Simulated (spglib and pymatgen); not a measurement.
Total pair distribution g(r) of the ideal crystal, all pairs weighted alike, broadened by a Gaussian of σ = 0.08 Å:

```json
[
 {"r (Å)": "2.0", "g(r)": "0.00"},
 {"r (Å)": "2.1", "g(r)": "0.04"},
 {"r (Å)": "2.2", "g(r)": "0.39"},
 {"r (Å)": "2.3", "g(r)": "0.81"},
 {"r (Å)": "2.4", "g(r)": "0.45"},
 {"r (Å)": "2.5", "g(r)": "0.71"},
 {"r (Å)": "2.6", "g(r)": "2.34"},
 {"r (Å)": "2.7", "g(r)": "4.42"},
 {"r (Å)": "2.8", "g(r)": "3.00"},
 {"r (Å)": "2.9", "g(r)": "2.87"},
 {"r (Å)": "3.0", "g(r)": "3.71"},
 {"r (Å)": "3.1", "g(r)": "1.17"},
 {"r (Å)": "3.2", "g(r)": "0.08"},
 {"r (Å)": "3.3", "g(r)": "0.00"},
 {"r (Å)": "3.4", "g(r)": "0.00"},
 {"r (Å)": "3.5", "g(r)": "0.00"},
 {"r (Å)": "3.6", "g(r)": "0.00"},
 {"r (Å)": "3.7", "g(r)": "0.00"},
 {"r (Å)": "3.8", "g(r)": "0.00"},
 {"r (Å)": "3.9", "g(r)": "0.00"},
 {"r (Å)": "4.0", "g(r)": "0.02"},
 {"r (Å)": "4.1", "g(r)": "0.27"},
 {"r (Å)": "4.2", "g(r)": "0.91"},
 {"r (Å)": "4.3", "g(r)": "1.55"},
 {"r (Å)": "4.4", "g(r)": "2.53"},
 {"r (Å)": "4.5", "g(r)": "2.92"},
 {"r (Å)": "4.6", "g(r)": "2.22"},
 {"r (Å)": "4.7", "g(r)": "1.18"},
 {"r (Å)": "4.8", "g(r)": "1.19"},
 {"r (Å)": "4.9", "g(r)": "1.30"},
 {"r (Å)": "5.0", "g(r)": "0.33"},
 {"r (Å)": "5.1", "g(r)": "0.02"},
 {"r (Å)": "5.2", "g(r)": "0.05"},
 {"r (Å)": "5.3", "g(r)": "0.40"},
 {"r (Å)": "5.4", "g(r)": "1.08"},
 {"r (Å)": "5.5", "g(r)": "2.27"},
 {"r (Å)": "5.6", "g(r)": "2.76"},
 {"r (Å)": "5.7", "g(r)": "1.70"},
 {"r (Å)": "5.8", "g(r)": "0.55"},
 {"r (Å)": "5.9", "g(r)": "0.05"},
 {"r (Å)": "6.0", "g(r)": "0.00"}
]
```

Task: Which structure gives this pair distribution?
A) AlV6Sn, Pm-3 (No. 200), a = b = c = 4.8650 Å, α = β = γ = 90.00°
B) Sr11Al4Sn3, Fm-3m (No. 225), a = b = c = 17.4326 Å, α = β = γ = 90.00°
C) La2Al3Sn, Pmm2 (No. 25), a = 4.4887 Å, b = 4.4948 Å, c = 7.8004 Å, α = β = γ = 90.00°

Result: A, AlV6Sn, Pm-3 (No. 200), a = b = c = 4.8650 Å, α = β = γ = 90.00°

Other candidates: La2Al3Sn, DFT-relaxed, Materials Project mp-1223225; Sr11Al4Sn3, DFT-relaxed, Materials Project mp-571154.

Structure: Materials Project mp-1228822, relaxed with DFT. By spglib and pymatgen, symprec 0.01 Å.
